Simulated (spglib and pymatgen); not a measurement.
Simulated powder pattern, Co Kα, λ = 1.79026 Å (kinematic, ideal powder, no thermal factors, no anomalous dispersion; the 14 strongest lines at most, above 1 %, up to 2θ = 90°):

```csv
2θ (°),I/Imax (%)
22.82,23
25.95,15
40.07,15
44.06,53
47.55,97
48.36,100
50.30,27
53.36,35
55.91,14
61.06,15
75.57,17
78.14,22
82.96,29
86.50,28
```

Problem. Which structure gives this pattern?
A. ZnS, P3m1 (No. 156), a = b = 3.8063 Å, c = 24.9110 Å, α = β = 90.00°, γ = 120.00°
B. ScZn2, P6₃/mmc (No. 194), a = b = 5.2259 Å, c = 8.4247 Å, α = β = 90.00°, γ = 120.00°
C. ScAl3, Pm-3m (No. 221), a = b = c = 4.0878 Å, α = β = γ = 90.00°
D. ZnO, P6₃mc (No. 186), a = b = 3.2373 Å, c = 5.2221 Å, α = β = 90.00°, γ = 120.00°

Solution. B, ScZn2, P6₃/mmc (No. 194), a = b = 5.2259 Å, c = 8.4247 Å, α = β = 90.00°, γ = 120.00°

Other candidates: ZnO, DFT-relaxed, Materials Project mp-2133; ZnS, DFT-relaxed, Materials Project mp-556005; ScAl3, DFT-relaxed, Materials Project mp-2121.

Coordinates from mp-13503 of the Materials Project (computed, not measured). By spglib and pymatgen, symprec 0.01 Å.
